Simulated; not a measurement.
Parameter sweep on MgZr (P-6m2, 2 atoms in the cell)

```yaml
crystal:
  lattice:
    - [3.05797, 0.00000, 0.00000]
    - [-1.52899, 2.64828, 0.00000]
    - [0.00000, 0.00000, 5.53155]
  atoms:
    - { symbol: Mg, position: [0.00000, 0.00000, 0.00000] }
    - { symbol: Zr, position: [0.66667, 0.33333, 0.50000] }
```

Base run A: PBEsol, default PAW files made with PBE run with an electronic-structure code, self-consistent single point.

Its settings: kpoints.mp_grid.grid = 10 10 5; hamiltonian.xc = pbesol; hamiltonian.pseudopotentials = {kind: paw} (the program's default PAW files); scf.occupations.method = fermi_dirac; scf.occupations.width = 0.05 eV.

The starting cell comes from a database of computed structures (which also holds hypothetical and non-ambient phases and stackings), without a prior relaxation at this level. The program's pressure includes its estimate of the finite-basis (Pulay) stress.

ΔF is the free energy per atom less that of run A. 

```csv
run,"scf.mixing.algorithm, scf.mixing.beta",ΔF (meV/atom),pressure (GPa),iterations
A,"default (the program chose MSR1), default",0.00,-2.36,6
B,"anderson, 0.02",0.00,-2.36,11
C,"anderson, 0.05",0.00,-2.36,10
D,"anderson, 0.1",0.00,-2.36,9
E,"anderson, 0.2",0.00,-2.36,8
F,"anderson, 0.3",0.00,-2.36,8
G,"anderson, 0.5",0.00,-2.36,6
H,"anderson, 0.7",0.00,-2.36,6
I,"anderson, 0.9",0.00,-2.36,6
J,"anderson, 1",0.00,-2.36,5
```

Runs B, C, D, E, F, G, H, I, J reached the same state as A (within 1 meV/atom). The fewest iterations to that state were 5 (J); the most were 11.

Keys are those of the program.
